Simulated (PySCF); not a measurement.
Gas-phase reaction: CuH + F₂ → CuF + HF

Computed with PySCF (xtb for GFN2) and rigid-rotor harmonic-oscillator thermochemistry at 1 bar. † marks an energy on the PBE0/def2-TZVP geometry and frequencies; other levels use their own. CCSD(T) freezes the core. 6-31G* has spherical d functions here. All species are closed-shell singlets. B3LYP is the form with VWN-RPA correlation. Cu: all electrons, no relativistic terms. CCSD(T) isn't extrapolated to the basis-set limit; its ΔH°(298 K) is -530.0 kJ in def2-SVP and -549.9 kJ in def2-TZVPP. The harmonic model lacks anharmonicity and excited electronic states, which grow with temperature; levels with a mode under 35 cm⁻¹ are left out. Warning, large T1 diagnostic: CuF, CuH (CCSD(T)/def2-SVP†).

ΔH° and ΔS° at 298 K: B3LYP/def2-TZVP† -526 kJ, 2 J/K; CCSD(T)/def2-SVP† -530 kJ, 2 J/K; GFN2-xTB -352 kJ, 2 J/K; HF/6-31G* -606 kJ, 1 J/K.

### Question
With the heat capacities included, give log10 K (1 bar) at 500, 600, 1000, 1200, 1400 K from B3LYP/def2-TZVP†, CCSD(T)/def2-SVP†, GFN2-xTB, HF/6-31G*.

### Answer
| T (K) | B3LYP/def2-TZVP† | CCSD(T)/def2-SVP† | GFN2-xTB | HF/6-31G* |
|---|---|---|---|---|
| 500 | 55.0 | 55.5 | 36.9 | 63.4 |
| 600 | 45.9 | 46.3 | 30.8 | 52.9 |
| 1000 | 27.6 | 27.8 | 18.5 | 31.8 |
| 1200 | 23.0 | 23.2 | 15.4 | 26.5 |
| 1400 | 19.8 | 19.9 | 13.2 | 22.7 |
